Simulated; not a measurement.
## SiO2 (Ima2): excitons and absorption by GW and BSE

How strongly are electron and hole bound in SiO2 (Ima2), and what does that do to ε₂?

Calculated with an electronic-structure code; G0W0 and the Bethe-Salpeter equation on r2SCAN, plane waves, PAW.

**1. Starting point**

It takes space group Ima2 (No. 46, orthorhombic). Conventional cell: a = 10.217 Å, b = 7.958 Å, c = 4.957 Å, α = 90.00°, β = 90.00°, γ = 90.00°. Nearest to Si lie 4 O at 1.61 to 1.62 Å. Nearest to O lie 2 Si at 1.62 Å. Nearest to O lie 2 Si at 1.61 Å. Farther neighbours and most contacts between anions are not listed.

The cell and positions come from the Crystallography Open Database and are kept as given unless a step says otherwise.

**2. The shift of the conduction bands**

Now the one-shot GW correction: screening in the RPA, then the self-energy of the levels asked for. This step takes hard PAW files.

This step: G0W0 on r2SCAN, plane waves, PAW.

The input, input.yaml:

```yaml
crystal:
  lattice:
    - [-5.1085, 3.97895, 2.47825]
    - [5.1085, -3.97895, 2.47825]
    - [5.1085, 3.97895, -2.47825]
  atoms:
    - { symbol: Si, position: [0.8566, 0.60183, 0.45843] }
    - { symbol: Si, position: [0.1434, 0.39817, 0.54157] }
    - { symbol: Si, position: [0.8566, 0.89817, 0.75477] }
    - { symbol: Si, position: [0.1434, 0.10183, 0.24523] }
    - { symbol: O, position: [0.87536, 0.7641, 0.26992] }
    - { symbol: O, position: [0.49418, 0.60544, 0.73008] }
    - { symbol: O, position: [0.87536, 0.10544, 0.61126] }
    - { symbol: O, position: [0.49418, 0.2641, 0.38874] }
    - { symbol: O, position: [0.9661, 0.79157, 0.67453] }
    - { symbol: O, position: [0.11704, 0.29157, 0.32547] }
    - { symbol: O, position: [0.09431, 0.59431, 0.5] }
    - { symbol: O, position: [0.09431, 0.09431, 0.0] }
kpoints:
  mp_grid: { grid: [4, 4, 4] }
hamiltonian:
  xc: r2scan
  pseudopotentials: { kind: paw, source: dft }
scf:
  occupations: { method: fixed }
gw:
  n_empty_bands: 1392
  ecut_chi: 210.0
  qp_bands: [v4, c4]
  qp_kpoints: band_edges
  screening: { model: contour_deformation }
```

Run with:

```console
$ dft run input.yaml --threads 16 --pin off --max-ram 82944MiB --backend cuda --events-out ev --progress --plain --runs-dir out --devices 1 --max-vram 78GiB
```

Numbers of over 12 decimals in the logs are rounded to 6 here.

Log:

```text
GPUs: using 1 of 1 available (devices: 1).
Engine: dft, aarch64-unknown-linux-gnu
Pseudopotentials: kind: paw
Pseudopotential: Si, paw, valence charge 4, recommended cutoff 580 eV (meta_gga), Si.paw
Pseudopotential: O, paw, valence charge 6, recommended cutoff 1050 eV (meta_gga), O.paw
Functional definition: r2SCAN
  parameter k0 = 0.174
  parameter k1 = 0.065
  parameter a1 = 4.9479
  exchange = r2scan_x(k0 = k0, k1 = k1, a1 = a1)
  correlation = r2scan_c
concurrent solve slots: 9 of 16 are kept, ahead of what memory takes: no pass of the eigensolver takes more rounds on 9
[...]
Crystal: 12 atoms, lattice volume = 201.496 Å³
Basis set: ecut = 1050 eV, 15527 PW (Γ), exchange–correlation on 360×360×360 points (64 copies of the dense FFT grid, shifted against one another)
Bands: 44, of which v1, the nominal top of the filled ones, is band 32 counted from 1 (31 counted from 0)
Symmetry: 4 space group operations
Space group: Ima2 (ITA 46), of the structure as read, at distance tolerance 5.9e-5 Å
k-points: 18 of 64 (time reversal used)
Non-local potential: Si, projectors of the file, l = 0: 2, l = 1: 3, l = 2: 1
Non-local potential: O, projectors of the file, l = 0: 2, l = 1: 2, l = 2: 1
PAW form: soft (Blöchl's): semilocal exchange-correlation on the pseudo side does not see the compensation charge
PAW frozen core: Si, all of its file regenerated for the run's functional, with its waves, projectors, charges, couplings and local potential (the file was generated under x = pbe(κ = 0.804, μ = 0.219515), c = pbe(β = 0.066725))
PAW frozen core: O, regenerated for the run's functional (the file was generated under x = pbe(κ = 0.804, μ = 0.219515), c = pbe(β = 0.066725))
[...]
SCF iter   6: F=—  HF=-7122.643551 eV  |F-HF|=—  |Δ(HF+E_count)|=   7.21e-4  Δρ=3.64e-4  dr2=2.05e-4  dr2_τ=1.17e-4  ethr=1.06e-6  ⟨swp⟩=3.4  Hψ=1379  notcnv=0  defer=180
SCF iter   7: F=—  HF=-7122.643724 eV  |F-HF|=—  |Δ(HF+E_count)|=   1.73e-4  Δρ=7.27e-5  dr2=1.12e-5  dr2_τ=5.66e-6  ethr=3.20e-7  ⟨swp⟩=3.0  Hψ=1281  notcnv=0  defer=180
SCF iter   8: F=—  HF=-7122.643793 eV  |F-HF|=—  |Δ(HF+E_count)|=   6.88e-5  Δρ=1.37e-5  dr2=6.17e-7  dr2_τ=3.27e-8  ethr=1.75e-8  ⟨swp⟩=2.9  Hψ=1180  notcnv=0  defer=179
SCF iter   9: F=-7122.643801 eV  HF=-7122.643801 eV  |F-HF|=1.32e-7  |Δ(HF+E_count)|=   8.01e-6  Δρ=3.22e-6  dr2=1.66e-8  dr2_τ=4.64e-9  ethr=1.56e-10  ⟨swp⟩=19.1  Hψ=4911  notcnv=0
SCF 1 converged in 9 iterations: F = -7122.643801 eV  dr2 = 1.66e-8
[...]
SCF converged after 9 iterations
[...]
10    36      9.0680    -5.4221    -2.8224    -9.2881  0.8849    10.1167    10.1116  root
    11    29     -1.3891   -25.9697     3.5396   -20.3697  0.8191    -3.4829    -3.4495  root
    11    30     -1.3492   -26.4504     3.5400   -20.8915  0.8191    -3.3992    -3.3680  root
    11    31     -0.8371   -26.4273     3.4839   -20.9648  0.8199    -2.8449    -2.8157  root
    11    32     -0.5743   -26.7949     3.4873   -21.3583  0.8200    -2.5513    -2.5236  root
    11    33      8.0070    -6.2498    -2.9173   -10.2650  0.8856     9.1103     9.1049  root
    11    34      9.0013    -4.6883    -2.6730    -8.2999  0.8910     9.9440     9.9400  root
    11    35      9.2119    -6.5426    -3.3566   -11.1818  0.8761    10.5027    10.4945  root
[...]
17    33      7.9277    -5.6259    -2.7476    -9.3821  0.8886     8.9407     8.9362  root
    17    34      7.9584    -7.2975    -3.1611   -11.7102  0.8784     9.2173     9.2100  root
    17    35      8.5711    -5.1144    -2.7023    -8.7798  0.8908     9.5384     9.5342  root
    17    36      8.9347    -6.8710    -3.0817   -11.1769  0.8775    10.1661    10.1588  root
```

Elapsed: 4.4 min, on 1 × NVIDIA GB200 (shared by 2 runs) with 16 threads of Arm Neoverse V2, shared host; peak memory 16 GiB.

Numbers from this step:

| Quantity | Value |
| --- | --- |
| bands summed | 1424 |
| RPA ε∞ on this mesh (eigenvalues) | 1.838, 1.884, 1.914 |
| plane waves in the screening matrix | 1405 |
| q-points in the mesh | 64 |
| G0W0 gap on the mesh | 9.390 eV |
| k of the valence top | 0, -0.5, -0.5 |
| k of the conduction bottom | 0, 0, 0 |
| starting gap on the mesh | 6.475 eV |
| Z at the valence top | 0.8201 |
| Z at the conduction bottom | 0.8934 |
| least direct G0W0 gap on the computed points | 9.711 eV |

The gap on the mesh goes from 6.47 eV to 9.39 eV, a correction of +2.92 eV. Between the two edge states, bare exchange in place of the xc potential would open the gap by 9.16 eV, and correlation takes back 6.24 eV.

The least gap on the mesh changes by +2.915 eV and the levels at the start's least direct gap part by 2.956 eV; the latter is taken as a rigid shift (scissors) of the empty bands in the next step. The G0W0 run used hard PAW files, the next step default PAW.

**3. The Bethe-Salpeter equation**

Optical absorption needs the electron-hole interaction, solved here in a basis of vertical transitions on the mesh. The screening is rebuilt for this mesh, statically, with 327 empty bands and 150 eV, which need not match the G0W0 run that gave the shift.

This step: Bethe-Salpeter equation with static RPA screening on r2SCAN, plane waves, PAW.

input.yaml, the sections that differ from step 2:

```yaml
kpoints:
  mp_grid: { grid: [6, 6, 6] }
hamiltonian:
  xc: r2scan
gw:
  n_empty_bands: 327
  ecut_chi: 150
  qp_bands: [v1, c1]
  qp_kpoints: []
  bse:
    transition_bands: [v15, c4]
    qp_source: scissors
    spin: both
    broadening: 0.15
    e_max: 14
    de: 0.1
    n_excitons: 12
    scissors: 2.956
# crystal, scf: as in step 2
```

Log:

```text
GPUs: using 1 of 1 available (devices: 1).
[...]
device memory: the entry about to start is reckoned to put 6.2 GiB on a device that reports 164.6 GiB free (of which the cap on the GPU budget leaves the run 78.0 GiB)
GPU FFT provider: cuFFT
GPU libraries: cuBLAS 13.8.1, cuFFT 12.4.0, cuSOLVER 12.3.2
GPU matrix products: emulated (plane waves: as basis.precision tells), large ones in fixed point in workspaces of 1.00 GiB
Crystal: 12 atoms, lattice volume = 201.496 Å³
Basis set: ecut = 500 eV, 5089 PW (Γ), exchange–correlation on 216×216×216 points (64 copies of the dense FFT grid, shifted against one another)
Bands: 44, of which v1, the nominal top of the filled ones, is band 32 counted from 1 (31 counted from 0)
[... 1 set-up line left out ...]
[...]
k-points: 46 of 216 (time reversal used)
[...]
GPU buffer pool allocated for 157464 grid points (all kernels)
GPU transforms: local potential and band sums: pruned to the plane-wave sphere, on 54×54×54
[...]
SCF iter   1: F=—  HF=-7119.735409 eV  |F-HF|=—  |Δ(HF+E_count)|=         —  Δρ=6.58e-3  dr2=8.94e-2  dr2_τ=1.04e0  ethr=1.77e-3  ⟨swp⟩=5.0  Hψ=8771  notcnv=0  defer=416
[...]
SCF iter   7: F=-7120.067849 eV  HF=-7120.067849 eV  |F-HF|=6.42e-9  |Δ(HF+E_count)|=   2.04e-7  Δρ=3.46e-6  dr2=2.02e-8  dr2_τ=2.07e-9  ethr=1.56e-10  ⟨swp⟩=13.2  Hψ=11260  notcnv=0
SCF 1 converged in 7 iterations: F = -7120.067849 eV  dr2 = 2.02e-8
[...]
NSCF: frozen V_eff on 46 k-points, pencils in batches of 32, up to order 176
the band table was solved once the SCF had ended and its energy, with any forces and stress, was formed, with the checks that follow a solve (9035 applications of the Hamiltonian). They found nothing against the state; the energy, forces and stress were not computed again (output.eigenvalues in the input reference)
[...]
NSCF: frozen V_eff on 46 k-points
G₀W₀ screening: q 1/46
[... further progress lines ...]
BSE kernel: spin channel 1/2
BSE solve: spin channel 1/2
BSE kernel: spin channel 2/2
BSE solve: spin channel 2/2
[...]
SCF converged after 7 iterations
Free energy (F): -7120.067849 eV
[...]
Internal energy: -7120.067849 eV  (E = F + TS)
E sigma→0 (E₀):  -7120.067849 eV
Fermi energy:    -0.500326 eV
[...]
--- Band table (eV; the first three rows and the last of 46) ---
  k-point 0: bands = [... 28 lower, -1.3698, -1.2014, -0.9466, -0.7815, 5.9699, 9.5197, 9.5575, 9.7272, ... 8 higher]
  k-point 1: bands = [... 28 lower, -1.3900, -1.1622, -0.9349, -0.7496, 6.1438, 8.9941, 9.6274, 9.6863, ... 8 higher]
  k-point 2: bands = [... 28 lower, -1.3330, -1.1457, -0.8696, -0.7003, 6.6145, 8.2011, 9.6064, 9.7252, ... 8 higher]
  k-point 45: bands = [... 28 lower, -1.4935, -1.0918, -0.6075, -0.5845, 7.9295, 7.9555, 8.5733, 8.9361, ... 8 higher]
--- G₀W₀: static screening alone, 216 q-points, 327 empty bands' worth ---
  eigenvalues of the whole cell's RPA ε∞ on this k-mesh (on a slab, of 1 + 4πα/V) = 1.8413, 1.8884, 1.9182; static W/v taken at q = 0 is 0.529643
  bands read: the sum over 359 bands ends inside a degenerate multiplet in 2 slots, whose members it reads at an even weight; the widest, k=16: bands 359 to 360 (counted from 1) at 1/2 each
  no quasiparticle row is asked (gw.qp_kpoints: []): no self-energy is formed
--- BSE, the full Hamiltonian: transition bands 18..36 (1-based), QP source scissors Δ = 2.9560 eV, η = 0.1500 eV ---
  direct gap over the transition bands E_g = 9.7075 eV
  independent-particle ε₂ (isotropic): the first peak in photon energy that reaches 0.5 of the largest value on the photon grid stands at 13.2000 eV
  singlet: D = 12984 transitions (at most N_k N_v N_c = 216·16·4), matrices of 674.55 MB by symmetry, their asymmetry as assembled 1.24e-12
    solver: dense (12984 poles)
    ε₂ (isotropic): the first peak in photon energy that reaches 0.5 of the largest value on the photon grid stands at 9.6000 eV
    lowest excitons Ω (binding E_g − Ω): Ω1 = 8.0696 eV (1.6379 eV) Ω2 = 8.3672 eV (1.3403 eV) Ω3 = 8.4527 eV (1.2548 eV)
  triplet (exchange-off; dark — its exciton energies are the physical product): D = 12984 transitions (at most N_k N_v N_c = 216·16·4), matrices of 674.55 MB by symmetry, their asymmetry as assembled 1.24e-12
    solver: dense (12984 poles)
[...]
```

Elapsed: 1.8 min, on 1 × NVIDIA GB200 (shared by 2 runs) with 16 threads; peak memory 7.8 GiB; 16 min of CPU time.

bse_excitons_triplet.tsv:

```text
# bse excitons: channel = triplet (dark — its exciton energies are the physical product), n_excitons = 12 (ranked ascending in energy_ev)
# transition_bands = [18, 36] (1-based inclusive; [v15, c4]), kernel dimension D = 12984 (at most N_k N_v N_c = 216 x 16 x 4), memory of the matrices that symmetry leaves = 674549056 bytes
# qp_source = scissors, shift_ev = 2.956000
# broadening_ev = 0.150000
# hamiltonian = full (excitation and de-excitation coupled)
# exchange_cutoff = none
# solver = dense
# direct_gap_ev = 9.707479
# matrix_asymmetry = 1.240286e-12
# rank	energy_ev	weight_ang2	binding_ev
1	7.890033	4.572614e-1	1.817446
2	8.217220	2.986721e-2	1.490259
3	8.224583	2.207529e-1	1.482897
4	8.432311	0.000000e0	1.275169
5	8.457272	3.444947e-3	1.250207
6	8.587474	1.217195e-1	1.120005
7	8.801199	7.370852e-1	0.906281
8	8.822891	1.330233e0	0.884588
9	9.113482	0.000000e0	0.593998
10	9.117219	8.568250e-2	0.590261
11	9.135332	4.363820e-1	0.572147
12	9.143298	3.562674e0	0.564182
```

This step gave:

```yaml
rpa_eps_infinity_on_this_mesh_eigenvalues: 1.841, 1.888, 1.918
lowest_singlet_exciton: 8.070 eV
binding_of_the_lowest_state_below_the_direct_gap: 1.638 eV
first_strong_exciton_over_a_fiftieth_of_the_strongest_listed: 8.070 eV
direct_gap_of_the_transition_levels: 9.707 eV
transitions_in_the_window: 12984
lowest_triplet_exciton: 7.890 eV
triplet_binding: 1.817 eV
```

The lowest singlet stands at 8.070 eV, 1.638 eV under the least direct gap on its mesh.

Singlet. Exciton lines, with heights relative to the strongest:

```
position (eV)             label  weight, relative
        8.070  binding 1.638 eV                23
        8.367  binding 1.340 eV                18
        8.453  binding 1.255 eV               3.7
        8.584  binding 1.124 eV               0.0
        8.633  binding 1.074 eV               0.8
        8.737  binding 0.970 eV               0.0
        8.947  binding 0.761 eV                26
        8.955  binding 0.752 eV               100
        9.139  binding 0.568 eV               0.9
        9.157  binding 0.551 eV               0.0
        9.180  binding 0.527 eV               5.9
        9.188  binding 0.519 eV                94
```

Labels count from the least direct gap. A state built on deeper or higher bands can be bound though it lies near or above that gap.

The ε₂ has structure finer than the step of the table below, so its rows give means over 1 eV, whole bins alone (the curve runs from 0 to 14 eV). Peaks (eV: height): BSE xx 9.7: 2.15, 11.1: 0.617; BSE yy 9.7: 2.45; BSE zz 9.5: 3.29; no interaction, no local fields xx 13.2: 1.19; no interaction, no local fields yy 13.7: 1.26.

Lorentzian half-width 0.15 eV; transition window only. Limits: finite bands, cutoff and mesh. The ε₂ by photon energy; means over each step:

```
photon energy (eV)   BSE xx   BSE yy   BSE zz  no interaction, no local fields xx  no interaction, no local fields yy  no interaction, no local fields zz
                 1   5.4e-4   5.4e-4   6.7e-4                              2.8e-4                              2.9e-4                              3.3e-4
                 2  0.00114  0.00114  0.00143                              5.8e-4                              6.0e-4                              6.9e-4
                 3  0.00190  0.00190  0.00239                              9.3e-4                              9.6e-4                             0.00111
                 4  0.00297  0.00296  0.00373                             0.00136                             0.00141                             0.00162
                 5  0.00465  0.00462  0.00586                             0.00192                             0.00200                             0.00228
                 6  0.00773  0.00764  0.00976                             0.00272                             0.00283                             0.00323
                 7   0.0149   0.0149   0.0188                             0.00395                             0.00410                             0.00467
                 8   0.0519   0.0534   0.0541                             0.00606                             0.00630                             0.00712
                 9    0.404    0.320    0.793                              0.0103                              0.0109                              0.0121
                10     1.09     1.13     1.03                              0.0240                              0.0295                              0.0277
                11    0.563    0.592    0.700                               0.154                               0.156                               0.193
                12    0.484    0.540    0.608                               0.645                               0.627                               0.698
                13    0.312    0.329    0.409                                1.03                                1.07                                1.09
```

Lorentzian half-width 0.15 eV; transition window only. Table of ε₁ by photon energy:

```
photon energy (eV)  BSE xx  BSE yy  BSE zz  no interaction, no local fields xx  no interaction, no local fields yy  no interaction, no local fields zz
                 0    1.19    1.20    1.24                                1.16                                1.16                                1.19
                 1    1.19    1.20    1.24                                1.16                                1.16                                1.19
                 2    1.20    1.20    1.25                                1.16                                1.17                                1.20
                 3    1.21    1.21    1.26                                1.17                                1.17                                1.20
                 4    1.22    1.23    1.28                                1.17                                1.18                                1.21
                 5    1.25    1.25    1.31                                1.18                                1.19                                1.23
                 6    1.29    1.29    1.36                                1.20                                1.21                                1.24
                 7    1.36    1.36    1.45                                1.22                                1.23                                1.27
                 8    1.51    1.51    1.64                                1.25                                1.26                                1.31
                 9    1.82    1.93    2.35                                1.31                                1.32                                1.37
                10   0.273   0.273   0.526                                1.40                                1.42                                1.48
                11   0.947   0.933   0.956                                1.63                                1.65                                1.77
                12   0.693   0.729   0.768                                1.73                                1.65                                1.67
                13   0.658   0.641   0.627                                1.33                                1.35                                1.49
                14   0.636   0.653   0.523                               0.456                               0.319                               0.522
```

**4. Summary of results**

- direct gap of the transition levels: 9.707 eV
- lowest singlet exciton: 8.070 eV
- binding of the lowest state below the direct gap: 1.638 eV
- first strong exciton (over a fiftieth of the strongest listed): 8.070 eV
- lowest triplet exciton: 7.890 eV
- BSE settings: 6×6×6 mesh, bands v15 to c4, scissors 2.956 eV, screening to 150 eV, broadening 0.15 eV
- known limits: not at the basis limit

What this shows: The lowest singlet lies at 8.070 eV, 1.638 eV below the direct gap of 9.707 eV and is bright. The lowest triplet lies 180 meV below the lowest singlet; electron-hole exchange lifts the singlet. Averaged over the axes and within the window, the tallest peak of ε₂ lies at 13.7 eV without the electron-hole interaction and at 9.6 eV with it (not always the same feature), and its height goes from 1.2 to 2.3; the share of the area under ε₂ that lies below the direct gap goes from 1 % (broadening alone) to 34 %. One cell of this mesh carries a screened Coulomb term of about 0.62 eV (Madelung constant of a cube times e² over ε∞ and the supercell's size, a rough estimate for this lattice), and the binding is 2.7 times that, so the term does not set it; only a second mesh can show it settled. A rigid shift treats all transitions alike. In the G0W0 table the openings from the upper filled bands to the empty bands at the same k run from +2.73 to +3.45 eV (median +3.14), where the shift is +2.96 eV, so peaks stand off by such differences. Screening is static and electronic alone, with no phonons, and the spectrum holds only transitions inside the band window.

[Paths, hosts, dates, memory and timing lines, banners, echoed tables and standing remarks are left out of the program output.]

[Logs are printed without paths, hosts, clocks, repeated set-up lines and the standing remarks that a program may print on its own settings, such as how far it seeks lower states.]

[Runs of the session that timed out or met a known fault of the program may be left out.]

[Cells called generated may have been cut or substituted from an entry of the Crystallography Open Database or the Materials Project.]

[Hosts, paths, dates, database ids (printed as entryN), source tags and the programs' standing remarks are cut or masked in the printed files.]
